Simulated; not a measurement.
**Habitual settings against a tight run: ZrCl₃ (P1, 8 atoms in the cell)**

Self-consistent single point.

```
CELL_PARAMETERS angstrom
      6.53576     0.00000     0.00000
     -3.26788     5.66013     0.00000
      0.00000     0.00000     6.04864
ATOMIC_POSITIONS crystal
  Zr 0.00065 0.01252 0.50991
  Zr 0.99474 0.99132 0.99907
  Cl 0.70307 0.01028 0.75509
  Cl 0.30021 0.99523 0.25627
  Cl 0.68494 0.67960 0.25025
  Cl 0.32181 0.31843 0.74314
  Cl 0.99857 0.68191 0.74265
  Cl 0.99603 0.31071 0.24362
```

Method: PBEsol, default PAW files made with PBE (plane waves).

Base settings: basis.ecutwfc = 420 eV; kpoints.mp_grid.grid = 4 4 4; kpoints.mp_grid.shift = 0.5 0.5 0.5; hamiltonian.xc = pbesol; hamiltonian.pseudopotentials = {kind: paw} (the program's default PAW files); scf.occupations.method = cold; scf.occupations.width = 0.2 eV.

Tight run (finer mesh or higher cutoff; not a proven limit): basis.ecutwfc: 420 eV → 590 eV; kpoints.mp_grid.grid: 4 4 4 → 6 6 6; scf.convergence.dr2_threshold: default (1e-07 eV) → 1e-09 eV. It gave pressure -0.49 GPa; largest force (vector length) 0.932 eV/Å.

Quick runs, as changes from the base:
- A: width narrowed by the program to 0.0787 eV
- B: basis.ecutwfc: 420 eV → 295 eV; width narrowed by the program to 0.0782 eV
- C: basis.ecutwfc: 420 eV → 210 eV; kpoints.mp_grid.grid: 4 4 4 → 2 2 2; width narrowed by the program to 0.1590 eV
- D: basis.ecutwfc: 420 eV → 250 eV; kpoints.mp_grid.grid: 4 4 4 → 3 3 3; hamiltonian.xc: pbesol → lda; scf.occupations.method: cold → fermi_dirac; scf.occupations.width: 0.2 eV → 0.5 eV [LDA (PW92)]
- E: basis.ecutwfc: 420 eV → 335 eV; kpoints.mp_grid.grid: 4 4 4 → 2 2 2; scf.convergence.dr2_threshold: default (1e-07 eV) → 0.0001 eV; width narrowed by the program to 0.1580 eV
- F: kpoints.mp_grid.grid: 4 4 4 → 2 2 2; hamiltonian.xc: pbesol → hse06 [HSE06]

Energies are extrapolated to zero smearing width, which holds to low order in the width alone.

Dashes: time of B, C, D, E, under 30 s; energy of D, F, another energy zero; count of F, another kind of functional, whose work the count does not hold.

† marks runs with another functional, U, potentials or spin treatment: their distance from the tight run is not a convergence error alone.

The count of work is k-points × plane waves × bands × iterations; it is no time. Core times come from one kind of shared machine and are given to one figure; runs under 30 s give none.

Pressures in the table are the program's without its Pulay estimate, at a fixed set of plane waves; the tight run's value above holds the estimate.

The starting cell comes from a database of computed structures (which also holds hypothetical and non-ambient phases and stackings), without a prior relaxation at this level. Its atoms were displaced at random from the sites of space group no. 193. In the base run, forces exceed 1 eV/Å.

```csv
run,energy less tight (meV/atom),pressure less tight (GPa),largest miss in a force vector (eV/Å),count of work / tight,core time / tight (rough)
A,-5.0,-0.04,0.112,0.29,0.4
B,12.3,-0.75,0.118,0.17,–
C,424.5,-12.21,0.499,0.0088,–
D†,–,-4.98,0.371,0.036,–
E,-28.8,-0.41,0.373,0.012,–
F†,–,0.81,0.335,–,0.7
```

Among the runs at the tight run's level, the energy misses run from 5.0 to 424.5 meV/atom.

Left out of this page: 1 run of the series outside the window shown, repeating another row's setting, or not comparable.

Keys are those of the program.
